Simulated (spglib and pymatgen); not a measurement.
# K(IO$_{3}$)$_{2}$: a form to analyse

Space group P2₁/c (No. 14); a = 10.6896 Å, b = 7.5677 Å, c = 8.8018 Å, α = 90.00°, β = 112.86°, γ = 90.00°

| atom | site | symmetry | x | y | z |
|---|---|---|---|---|---|
| K | 4e | 1 | 0.2011 | 0.2511 | 0.3380 |
| I | 4e | 1 | 0.1242 | 0.7971 | 0.0717 |
| I | 4e | 1 | 0.5054 | 0.0649 | 0.2078 |
| O | 4e | 1 | 0.0609 | 0.9504 | 0.1860 |
| O | 4e | 1 | 0.2346 | 0.6521 | 0.2362 |
| O | 4e | 1 | 0.0319 | 0.3360 | 0.0117 |
| O | 4e | 1 | 0.3206 | 0.0481 | 0.1428 |
| O | 4e | 1 | 0.4636 | 0.3556 | 0.3827 |
| O | 4e | 1 | 0.4312 | 0.4736 | 0.0823 |

Which reflections appear in the electron diffraction pattern down [011]?

one of each Friedel pair, out to 0.46 1/Å (kinematic intensities, thin crystal, no double diffraction; above 0.5 % of the strongest):

```csv
hkl,g (1/Å),d (Å),I (%)
100,0.102,9.850,0.8
0 1 -1,0.181,5.533,11
200,0.203,4.925,27
1 -1 1,0.230,4.356,0.8
2 1 -1,0.233,4.286,5.1
300,0.305,3.283,100
2 -1 1,0.306,3.273,0.9
3 1 -1,0.310,3.223,2.2
1 2 -2,0.349,2.869,1.4
0 2 -2,0.361,2.767,21
2 2 -2,0.365,2.742,50
3 -1 1,0.393,2.543,4.3
4 1 -1,0.398,2.510,8.2
1 -2 2,0.401,2.497,1.0
400,0.406,2.463,6.2
2 -2 2,0.459,2.178,1.8
```

Structure: Materials Project mp-1199086, relaxed with DFT. By spglib and pymatgen, symprec 0.01 Å.
